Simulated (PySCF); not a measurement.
C₃H₇Se, SMILES [CH2][Se]CC, doublet (PBE0/def2-SVP optimised geometry):

```
11

C      1.331    -1.367     0.000
Se    -0.514    -1.367     0.000
C     -0.814     0.565     0.000
C     -0.446     1.247     1.303
H      1.833    -2.332     0.090
H      1.884    -0.491    -0.346
H     -0.253     0.975    -0.854
H     -1.884     0.677    -0.231
H      0.617     1.098     1.544
H     -0.630     2.332     1.234
H     -1.038     0.852     2.142
```

Method: unrestricted PBE0/def2-TZVP in PySCF 2.14.0.

Task: What are the frontier orbital energies (α orbitals alone; a β orbital can be the lowest empty one) and the dipole moment?

Result: HOMO-2 -8.80 eV, HOMO-1 -8.17 eV, HOMO -5.03 eV, LUMO 0.43 eV, LUMO+1 1.28 eV; dipole moment 1.46 D.

On the same geometry unrestricted PBE/def2-TZVP (PySCF) gives HOMO-2 -7.59 eV, HOMO-1 -6.76 eV, HOMO -3.79 eV, LUMO -0.51 eV, LUMO+1 0.48 eV; dipole moment 1.44 D.

Meta-Löwdin charges at PBE0/def2-TZVP: C1 -0.49, Se2 0.24, C3 -0.28, C4 -0.34, H5 0.14, H6 0.13, H7 0.12, H8 0.13, H9 0.12, H10 0.12, H11 0.12.
